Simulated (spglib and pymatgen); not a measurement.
Space group Fddd, origin choice 1 (No. 70); a = 6.0515 Å, b = 14.1516 Å, c = 24.5376 Å, α = 90.00°, β = 90.00°, γ = 90.00°

| atom | site | symmetry | x | y | z |
|---|---|---|---|---|---|
| Rb | 16g | ..2 | 0.0000 | 0.0000 | 0.3191 |
| V | 8b | 222 | 0.5000 | 0.5000 | 0.5000 |
| Ag | 8a | 222 | 0.0000 | 0.0000 | 0.0000 |
| Se | 32h | 1 | 0.2924 | 0.0981 | 0.0561 |

Question: Which lines does a powder of this crystal give with Cu Kα radiation (λ = 1.54184 Å)?

Answer: Simulated powder pattern, Cu Kα, λ = 1.54184 Å (kinematic, ideal powder, no thermal factors, no anomalous dispersion; the 30 strongest lines at most, above 1 %, up to 2θ = 90°):

```csv
2θ (°),d (Å),I/Imax (%),hkl
14.44,6.134,29,(004)
14.45,6.129,30,(022)
24.18,3.681,5.7,(115)
25.15,3.541,30,(026)
26.32,3.387,100,(133)
29.11,3.067,14,(008)
30.14,2.965,40,(135)
30.43,2.938,6.9,(202)
32.17,2.782,14,(220)
35.18,2.551,11,(137)
35.43,2.534,5.3,(224)
36.71,2.448,10.0,(119)
36.74,2.446,11,(153)
36.96,2.432,34,(206)
38.86,2.318,7.7,(048)
39.89,2.260,12,(242)
44.34,2.043,20,(066)
45.24,2.004,7.2,(246)
47.53,1.913,8.3,(1 3 11)
47.72,1.906,18,(2 0 10)
48.97,1.860,23,(260)
50.45,1.809,9.7,(333)
51.63,1.770,7.8,(0 4 12)
53.92,1.700,12,(0 6 10)
54.51,1.683,11,(1 3 13)
55.80,1.648,7.7,(2 2 12)
60.36,1.534,8.1,(0 0 16)+(339)
65.21,1.431,6.7,(286)
66.45,1.407,5.0,(359)+(0 4 16)
81.31,1.183,7.4,(2 6 16)
```

Structure: Materials Project mp-14635, relaxed with DFT. Worked out with spglib and pymatgen to 0.01 Å.
